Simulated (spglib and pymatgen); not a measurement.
# CsP$_{2}$H$_{5}$O$_{8}$ structure problem

Space group P-1 (No. 2); a = 6.992 Å, b = 8.008 Å, c = 8.184 Å, α = 76.17°, β = 69.49°, γ = 86.99°

```csv
atom,site,symmetry,x,y,z
Cs,2i,1,0.1042,0.2955,0.6658
H,2i,1,0.7204,0.4507,0.0332
H,2i,1,0.8148,0.2287,0.3457
H,2i,1,0.2446,0.0367,0.0183
H,2i,1,0.4166,0.6277,0.2071
H,2i,1,0.4106,0.6813,0.3770
P,2i,1,0.6158,0.1737,0.2042
P,2i,1,0.2054,0.2433,0.1684
O,2i,1,0.7363,0.3161,0.0368
O,2i,1,0.3476,0.0003,0.8375
O,2i,1,0.6621,0.1908,0.3735
O,2i,1,0.3770,0.2145,0.2663
O,2i,1,0.7046,0.6299,0.0123
O,2i,1,0.0202,0.2952,0.3079
O,2i,1,0.1633,0.0624,0.1426
O,2i,1,0.3404,0.6067,0.3360
```

Q: Compute the powder pattern for Cu Kα1 radiation (λ = 1.54056 Å).

A: Simulated powder pattern, Cu Kα1, λ = 1.54056 Å (kinematic, ideal powder, no thermal factors, no anomalous dispersion; the 30 strongest lines at most, above 1 %, up to 2θ = 90°):

```json
[
 {"2θ (°)": "13.52", "I/Imax (%)": "37", "hkl": "(100)"},
 {"2θ (°)": "17.00", "I/Imax (%)": "87", "hkl": "(111)"},
 {"2θ (°)": "18.00", "I/Imax (%)": "70", "hkl": "(110)"},
 {"2θ (°)": "19.92", "I/Imax (%)": "30", "hkl": "(1 -1 1)"},
 {"2θ (°)": "20.94", "I/Imax (%)": "40", "hkl": "(-1 0 1)"},
 {"2θ (°)": "22.24", "I/Imax (%)": "27", "hkl": "(-1 1 1)"},
 {"2θ (°)": "22.87", "I/Imax (%)": "100", "hkl": "(020)"},
 {"2θ (°)": "22.98", "I/Imax (%)": "34", "hkl": "(102)"},
 {"2θ (°)": "23.87", "I/Imax (%)": "41", "hkl": "(002)"},
 {"2θ (°)": "23.91", "I/Imax (%)": "68", "hkl": "(012)"},
 {"2θ (°)": "26.25", "I/Imax (%)": "31", "hkl": "(1 -2 0)"},
 {"2θ (°)": "28.28", "I/Imax (%)": "56", "hkl": "(0 -2 1)"},
 {"2θ (°)": "28.61", "I/Imax (%)": "17", "hkl": "(-1 2 1)"},
 {"2θ (°)": "28.65", "I/Imax (%)": "33", "hkl": "(122)"},
 {"2θ (°)": "28.88", "I/Imax (%)": "46", "hkl": "(2 -1 1)"},
 {"2θ (°)": "28.90", "I/Imax (%)": "25", "hkl": "(0 -1 2)"},
 {"2θ (°)": "29.01", "I/Imax (%)": "37", "hkl": "(022)"},
 {"2θ (°)": "29.22", "I/Imax (%)": "47", "hkl": "(2 -1 0)"},
 {"2θ (°)": "29.37", "I/Imax (%)": "76", "hkl": "(202)"},
 {"2θ (°)": "29.78", "I/Imax (%)": "26", "hkl": "(212)"},
 {"2θ (°)": "29.97", "I/Imax (%)": "53", "hkl": "(210)"},
 {"2θ (°)": "33.50", "I/Imax (%)": "17", "hkl": "(-2 0 1)"},
 {"2θ (°)": "33.83", "I/Imax (%)": "17", "hkl": "(103)"},
 {"2θ (°)": "35.69", "I/Imax (%)": "23", "hkl": "(1 1 -2)"},
 {"2θ (°)": "37.76", "I/Imax (%)": "24", "hkl": "(130)"},
 {"2θ (°)": "38.64", "I/Imax (%)": "22", "hkl": "(-2 2 1)"},
 {"2θ (°)": "42.01", "I/Imax (%)": "15", "hkl": "(232)"},
 {"2θ (°)": "42.63", "I/Imax (%)": "14", "hkl": "(-2 0 2)+(3 -1 0)"},
 {"2θ (°)": "44.32", "I/Imax (%)": "15", "hkl": "(313)+(114)"},
 {"2θ (°)": "58.80", "I/Imax (%)": "17", "hkl": "(4 -2 1)+(152)"}
]
```

Coordinates from mp-1198194 of the Materials Project (computed, not measured). By spglib and pymatgen, symprec 0.01 Å.
